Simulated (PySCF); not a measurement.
C7H11O2, doublet (typed; the unrestricted solution is spin-contaminated), geometry from GFN2-xTB; MP2/STO-3G (PySCF).

PySCF was given this input:
```python
from pyscf import gto, scf, mp

mol = gto.Mole()
mol.atom = '''
    C    -2.169521   -0.963712    0.075695
    C    -1.254400    0.272222    0.182964
    C    -1.543277    1.003343    1.508990
    C    -1.582991    1.219109   -0.972531
    C     0.185263   -0.165185    0.153116
    O     0.639580   -1.021800    1.136986
    C     1.134834    0.216234   -0.804532
    C     2.399378   -0.179818   -0.823371
    O     3.523179   -0.503356   -0.879609
    H    -3.213380   -0.659103    0.098428
    H    -1.981305   -1.488506   -0.858196
    H    -2.005723   -1.661060    0.895432
    H    -0.906930    1.880847    1.598645
    H    -1.363688    0.364463    2.371981
    H    -2.582271    1.323462    1.540239
    H    -1.423684    0.732503   -1.931595
    H    -0.975879    2.119554   -0.921868
    H    -2.628438    1.513992   -0.914158
    H    -0.083618   -1.220813    1.740401
    H     0.847123    0.882749   -1.600307
'''
mol.basis = 'sto-3g'
mol.charge = 0
mol.spin = 1
mol.verbose = 4
mol.build()

mf = scf.UHF(mol)
mf.kernel()

pt = mp.MP2(mf, frozen=9)
pt.kernel()
print('E(MP2) = %.10f' % pt.e_tot)
```

Q: What does PySCF print? Leave out banner, timings and long lists.

A: 
```
PySCF version 2.14.0

[INPUT] verbose = 4
[INPUT] num. atoms = 20
[INPUT] num. electrons = 69
[INPUT] charge = 0
[INPUT] spin (= nelec alpha-beta = 2S) = 1
[INPUT] symmetry False subgroup None
[INPUT] Mole.unit = angstrom
[INPUT] Symbol           X                Y                Z      unit          X                Y                Z       unit  Magmom
[...]
nuclear repulsion = 448.301716708726
number of shells = 38
number of NR pGTOs = 168
number of NR cGTOs = 56
basis = sto-3g
ecp = {}

******** <class 'pyscf.scf.uhf.UHF'> ********
method = UHF
initial guess = minao
damping factor = 0
level_shift factor = 0
DIIS = <class 'pyscf.scf.diis.CDIIS'>
diis_start_cycle = 1
diis_space = 8
diis_damp = 0
SCF conv_tol = 1e-09
SCF conv_tol_grad = None
SCF max_cycles = 50
direct_scf = True
direct_scf_tol = 1e-13
number electrons alpha = 35  beta = 34
Set gradient conv threshold to 3.16228e-05
init E= -418.027727541481

cycle= 1 E= -415.64973274406  delta_E= 2.38  |g|= 0.49  |ddm|= 4.03
cycle= 2 E= -415.772367965845  delta_E= -0.123  |g|= 0.326  |ddm|= 0.907
cycle= 3 E= -415.830530356788  delta_E= -0.0582  |g|= 0.0738  |ddm|= 0.387
cycle= 4 E= -415.837921138383  delta_E= -0.00739  |g|= 0.0357  |ddm|= 0.14
cycle= 5 E= -415.840968143971  delta_E= -0.00305  |g|= 0.0214  |ddm|= 0.102
cycle= 6 E= -415.842663554785  delta_E= -0.0017  |g|= 0.00933  |ddm|= 0.111
cycle= 7 E= -415.842962713304  delta_E= -0.000299  |g|= 0.00595  |ddm|= 0.0409
cycle= 8 E= -415.843138260423  delta_E= -0.000176  |g|= 0.00381  |ddm|= 0.0373
cycle= 9 E= -415.843206722916  delta_E= -6.85e-05  |g|= 0.00342  |ddm|= 0.0173
cycle= 10 E= -415.843278189429  delta_E= -7.15e-05  |g|= 0.00316  |ddm|= 0.0174
cycle= 11 E= -415.843406565386  delta_E= -0.000128  |g|= 0.00271  |ddm|= 0.0355
cycle= 12 E= -415.843581458604  delta_E= -0.000175  |g|= 0.00188  |ddm|= 0.067
cycle= 13 E= -415.843629766291  delta_E= -4.83e-05  |g|= 0.00114  |ddm|= 0.0326
cycle= 14 E= -415.843646907578  delta_E= -1.71e-05  |g|= 0.00052  |ddm|= 0.0213
cycle= 15 E= -415.843650316006  delta_E= -3.41e-06  |g|= 0.000296  |ddm|= 0.0152
cycle= 16 E= -415.843650265241  delta_E= 5.08e-08  |g|= 0.000199  |ddm|= 0.00472
cycle= 17 E= -415.843650448427  delta_E= -1.83e-07  |g|= 0.0001  |ddm|= 0.00494
cycle= 18 E= -415.843650488625  delta_E= -4.02e-08  |g|= 2.96e-05  |ddm|= 0.00166
cycle= 19 E= -415.843650491121  delta_E= -2.5e-09  |g|= 1.23e-05  |ddm|= 0.000176
cycle= 20 E= -415.843650491985  delta_E= -8.64e-10  |g|= 6.1e-06  |ddm|= 0.000129
Extra cycle  E= -415.843650492107  delta_E= -1.22e-10  |g|= 5.36e-06  |ddm|= 1.94e-05
converged SCF energy = -415.843650492107  <S^2> = 0.99405901  2S+1 = 2.2307479

******** <class 'pyscf.mp.ump2.UMP2'> ********
nocc = (np.int64(26), np.int64(25)), nmo = (47, 47)
frozen orbitals 9
E(UMP2) = -416.283307409481  E_corr = -0.439656917374009
E(SCS-UMP2) = -416.307839973079  E_corr = -0.46418948097222
E_corr(same-spin) = -0.0731524844729899
E_corr(oppo-spin) = -0.366504432901019
E(MP2) = -416.2833074095
```
